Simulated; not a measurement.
Zero-point energy: PBE against PBE0 for 16 period-3 main-group species (kcal/mol; each level at its own relaxed geometries; where no basis is named, def2-TZVP; DFT functionals carry a dispersion term only where D3 is named).

```tsv
species	quantity	PBE
[H8NSi3]+, singlet	harmonic zero-point energy	44.84
SiF2(CH3)2, singlet	harmonic zero-point energy	48.59
SiCl4, singlet	harmonic zero-point energy	4.42
F2H4OSi2 (SMILES F[SiH2]O[SiH2]F), singlet	harmonic zero-point energy	27.83
F2H6Si3 (SMILES F[SiH2][Si@@H](F)[SiH3]), singlet	harmonic zero-point energy	34.35
SiH2Cl2, singlet	harmonic zero-point energy	12.41
[H5O4Si]+ (SMILES O[Si](O)(O)[OH2+]), singlet	harmonic zero-point energy	41.99
[F3Si]+, singlet	harmonic zero-point energy	5.76
H6S2Si2 (SMILES [SiH3]S[SiH2]S), singlet	harmonic zero-point energy	33.09
F3H5Si3 (SMILES F[SiH](F)[Si@H](F)[SiH3]), singlet	harmonic zero-point energy	31.38
[C2H7Si]+, singlet	harmonic zero-point energy	48.78
diboron tetrachloride, singlet	harmonic zero-point energy	8.05
Cl2H6Si3, [SiH3][SiH2][SiH](Cl)Cl (C1), singlet	harmonic zero-point energy	33.00
FH3O2Si2, F[SiH]1O[SiH2]O1 (Cs), singlet	harmonic zero-point energy	23.83
[H6NSi2]+, singlet	harmonic zero-point energy	35.54
H4Si4, [SiH3][Si]1=[Si]=[SiH]1 (Cs), singlet	harmonic zero-point energy	21.44
```

Problem. Predict the sign and size of the difference between PBE and PBE0 for these rows.

Solution. Over these rows PBE lies above PBE0 in 0 and below it in 16. Mean signed difference -0.99 kcal/mol (median -1.13), mean absolute 0.99 kcal/mol. Range: -1.55 ([H8NSi3]+, singlet) to -0.19 (SiCl4, singlet); the mean absolute value is 3.4 % of the mean PBE0 value.

```tsv
species	quantity	PBE	PBE0	PBE − PBE0
[H8NSi3]+, singlet	harmonic zero-point energy	44.84	46.39	-1.55
SiF2(CH3)2, singlet	harmonic zero-point energy	48.59	50.03	-1.44
SiCl4, singlet	harmonic zero-point energy	4.42	4.61	-0.19
F2H4OSi2 (SMILES F[SiH2]O[SiH2]F), singlet	harmonic zero-point energy	27.83	28.83	-1.00
F2H6Si3 (SMILES F[SiH2][Si@@H](F)[SiH3]), singlet	harmonic zero-point energy	34.35	35.57	-1.22
SiH2Cl2, singlet	harmonic zero-point energy	12.41	12.84	-0.43
[H5O4Si]+ (SMILES O[Si](O)(O)[OH2+]), singlet	harmonic zero-point energy	41.99	43.50	-1.51
[F3Si]+, singlet	harmonic zero-point energy	5.76	6.06	-0.30
H6S2Si2 (SMILES [SiH3]S[SiH2]S), singlet	harmonic zero-point energy	33.09	34.25	-1.16
F3H5Si3 (SMILES F[SiH](F)[Si@H](F)[SiH3]), singlet	harmonic zero-point energy	31.38	32.55	-1.17
[C2H7Si]+, singlet	harmonic zero-point energy	48.78	50.20	-1.42
diboron tetrachloride, singlet	harmonic zero-point energy	8.05	8.35	-0.30
Cl2H6Si3, [SiH3][SiH2][SiH](Cl)Cl (C1), singlet	harmonic zero-point energy	33.00	34.11	-1.11
FH3O2Si2, F[SiH]1O[SiH2]O1 (Cs), singlet	harmonic zero-point energy	23.83	24.83	-1.00
[H6NSi2]+, singlet	harmonic zero-point energy	35.54	36.76	-1.22
H4Si4, [SiH3][Si]1=[Si]=[SiH]1 (Cs), singlet	harmonic zero-point energy	21.44	22.29	-0.85
```

PBE0 is itself an approximate functional, so these are differences between two approximations. How the rows were picked: each rests on the lowest structure that PBE0 found for a species, here main-group singlets alone, and only if it has the bonds drawn (isomer and cluster sets apart). 109 such values of this class stand on points that pass the checks (modes over 15 cm⁻¹, clear bonding, no singlet with degenerate open orbitals and, where defined, T1 under 0.022 for singlets or 0.03 for open shells and <S²> within 0.1 of the pure value); species with a large T1 in CCSD(T) are not taken. For 104 of them PBE reaches like points (same bonds, angles within 12°, torsions within 30°, angle sums at three-coordinate atoms within 8°) that pass too; the other 5 are left out, so the spread may be understated. These 16, one a species, are a random draw from those not tabulated elsewhere. Differences are taken before rounding.
